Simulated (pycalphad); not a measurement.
## Freezing of V-Zr alloys with rising Zr

Computed with pycalphad from the COST 507 light-alloy database (1999), at 1 atm. These are 1990s assessments: newer ones move some temperatures and phases. Amounts are mole fractions of atoms.

Scheil-Gulliver runs (no diffusion in the solid, steps of 4 K) beside full equilibrium.

```csv
alloy,liquidus (°C),"Scheil, half solid (°C)","Scheil, 80 % solid (°C)","Scheil, invariant end (°C)",liquid left at that end,equilibrium solidus (°C)
V-6.68Zr (at.%),1827,1772,1637,1237,0.07,1280
V-8.91Zr (at.%),1801,1729,1533,1237,0.10,1280
V-13.36Zr (at.%),1752,1644,1271,1237,0.16,1280
V-17.82Zr (at.%),1705,1551,at the invariant end,1237,0.23,1280
```
